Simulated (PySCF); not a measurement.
Gas-phase reaction: 4 SnHCl + Cl₂ ⇌ 3 SnCl₂ + SnH₄

Method: PySCF energies (xtb for GFN2) plus ideal-gas RRHO corrections (1 bar). † marks an energy on the PBE0/def2-TZVP geometry and frequencies; other levels use their own. MP2 freezes the core. All species are closed-shell singlets. Sn: scalar-relativistic def2 core potential, no spin-orbit coupling. SnHCl: computed as isolated molecules; such fragments, hydroxides, amides, oligomers or adducts are transient or little studied in the gas. MP2 isn't extrapolated to the basis-set limit; its ΔH°(298 K) is -594.1 kJ in def2-SVP and -592.3 kJ in def2-TZVPP. The harmonic model lacks anharmonicity and excited electronic states, which grow with temperature; levels with a mode under 35 cm⁻¹ are left out. Soft modes under 120 cm⁻¹ make the harmonic entropy rough for SnCl₂.

```json
[
 {"level": "BLYP/def2-TZVP†", "ΔE electronic, kJ": "-530", "ΔH°(298 K), kJ": "-516", "ΔS°(298 K), J/K": "-172", "ΔG°(1000 K), kJ": "-347"},
 {"level": "GFN2-xTB", "ΔE electronic, kJ": "-386", "ΔH°(298 K), kJ": "-359", "ΔS°(298 K), J/K": "-176", "ΔG°(1000 K), kJ": "-181"},
 {"level": "M06-2X/def2-TZVP†", "ΔE electronic, kJ": "-576", "ΔH°(298 K), kJ": "-562", "ΔS°(298 K), J/K": "-172", "ΔG°(1000 K), kJ": "-393"},
 {"level": "MP2/def2-SVP†", "ΔE electronic, kJ": "-608", "ΔH°(298 K), kJ": "-594", "ΔS°(298 K), J/K": "-172", "ΔG°(1000 K), kJ": "-425"},
 {"level": "PBE0/def2-SVP†", "ΔE electronic, kJ": "-590", "ΔH°(298 K), kJ": "-577", "ΔS°(298 K), J/K": "-172", "ΔG°(1000 K), kJ": "-407"},
 {"level": "PBE0/def2-TZVP", "ΔE electronic, kJ": "-573", "ΔH°(298 K), kJ": "-559", "ΔS°(298 K), J/K": "-172", "ΔG°(1000 K), kJ": "-389"},
 {"level": "r2SCAN/def2-TZVP†", "ΔE electronic, kJ": "-596", "ΔH°(298 K), kJ": "-582", "ΔS°(298 K), J/K": "-172", "ΔG°(1000 K), kJ": "-412"},
 {"level": "LDA/def2-TZVP†", "ΔE electronic, kJ": "-600", "ΔH°(298 K), kJ": "-587", "ΔS°(298 K), J/K": "-172", "ΔG°(1000 K), kJ": "-417"}
]
```
ΔH° is lowest at MP2/def2-SVP† and highest at GFN2-xTB. No reference value is set beside these.
